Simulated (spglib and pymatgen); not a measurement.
## Sr$_{3}$Sn$_{4}$Bi: a form to analyse

```
Sr3Sn4Bi
1.0
   -4.49951     4.49951     6.43323
    4.49951    -4.49951     6.43323
    4.49951     4.49951    -6.43323
Sr Sn Bi
6 8 2
Direct
  0.25000   0.25000   0.00000
  0.75000   0.75000   0.00000
  0.16312   0.66312   0.82624
  0.83688   0.33688   0.17376
  0.66312   0.83688   0.50000
  0.33688   0.16312   0.50000
  0.83667   0.33667   0.78794
  0.16333   0.66333   0.21206
  0.33667   0.54873   0.50000
  0.66333   0.45127   0.50000
  0.54873   0.04873   0.21206
  0.45127   0.95127   0.78794
  0.04873   0.83667   0.50000
  0.95127   0.16333   0.50000
  0.00000   0.00000   0.00000
  0.50000   0.50000   0.00000
```

### Question
Give the reciprocal lattice vectors (with 2π) and the volume of the Brillouin zone.

### Answer
rows in 1/Å:
```
0.0000  0.6982  0.4883
0.6982  0.0000  0.4883
0.6982  0.6982  0.0000
```

Zone volume 0.4761 Å⁻³.

### Question
Reduce the Γ-centred 8×8×8 Monkhorst–Pack mesh by symmetry and time reversal: how many points are left?

### Answer
59 of 512.

### Question
Which high-symmetry points and path would a band plot use?

### Answer
One answer among several that fit: the path of Hinuma et al. (seekpath, lattice type tI2): Γ–X, X–P, P–N, N–Γ, Γ–M, M–S, S_0–Γ, X–R, G–M.

```json
[
 {"point": "Γ", "k1": "0.0000", "k2": "0.0000", "k3": "0.0000"},
 {"point": "X", "k1": "0.0000", "k2": "0.0000", "k3": "0.5000"},
 {"point": "P", "k1": "0.2500", "k2": "0.2500", "k3": "0.2500"},
 {"point": "N", "k1": "0.0000", "k2": "0.5000", "k3": "0.0000"},
 {"point": "M", "k1": "0.5000", "k2": "0.5000", "k3": "-0.5000"},
 {"point": "S", "k1": "0.3723", "k2": "0.6277", "k3": "-0.3723"},
 {"point": "S_0", "k1": "-0.3723", "k2": "0.3723", "k3": "0.3723"},
 {"point": "R", "k1": "-0.2446", "k2": "0.2446", "k3": "0.5000"},
 {"point": "G", "k1": "0.5000", "k2": "0.5000", "k3": "-0.2446"}
]
```

The structure is the DFT-relaxed one (GGA, GGA+U or r2SCAN) of Materials Project entry mp-1208727. Analysis: spglib and pymatgen, 0.01 Å.
